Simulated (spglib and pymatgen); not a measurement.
## Fe3NiAs4 structure problem

Space group Pm (No. 6); a = 5.225 Å, b = 3.433 Å, c = 5.880 Å, α = γ = 90.00°, β = 90.36°

| atom | site | symmetry | x | y | z |
|---|---|---|---|---|---|
| Fe | 1b | m | 0.9976 | 0.5000 | 0.7999 |
| Fe | 1a | m | 0.5002 | 0.0000 | 0.2905 |
| Fe | 1a | m | 0.9999 | 0.0000 | 0.2028 |
| Ni | 1b | m | 0.4999 | 0.5000 | 0.7010 |
| As | 1b | m | 0.7082 | 0.5000 | 0.0911 |
| As | 1b | m | 0.1951 | 0.5000 | 0.4139 |
| As | 1a | m | 0.2913 | 0.0000 | 0.9211 |
| As | 1a | m | 0.8077 | 0.0000 | 0.5797 |

**Question.** Compute the powder pattern for Cu Kα radiation (λ = 1.54184 Å).

**Answer.** Simulated powder pattern, Cu Kα, λ = 1.54184 Å (kinematic, ideal powder, no thermal factors, no anomalous dispersion; the 30 strongest lines at most, above 1 %, up to 2θ = 90°):

```tsv
2θ (°)	I/Imax (%)	hkl
30.14	12	(011)
34.74	100	(-1 1 1)
34.84	81	(111)
34.92	40	(-1 0 2)
35.12	50	(102)
43.53	23	(210)
44.02	33	(-1 1 2)
44.18	32	(112)
46.24	69	(-2 1 1)
46.35	36	(-2 0 2)
46.39	87	(211)
46.65	28	(202)
49.57	8.9	(-1 0 3)
49.79	8.0	(103)
53.37	60	(020)
53.86	82	(013)
54.88	17	(-3 0 1)
55.08	12	(301)
61.68	6.9	(-3 1 1)
65.38	12	(-1 2 2)
65.50	16	(122)
65.90	7.6	(-1 0 4)
72.33	8.6	(400)
73.33	17	(-2 2 2)
73.56	13	(222)
78.31	11	(410)
80.10	11	(-3 2 1)
80.27	7.9	(321)
89.14	6.8	(-1 3 1)
89.71	6.8	(-1 2 4)
```

Structure: Materials Project mp-1224770, relaxed with DFT. (spglib and pymatgen; tolerance 0.01 Å.)
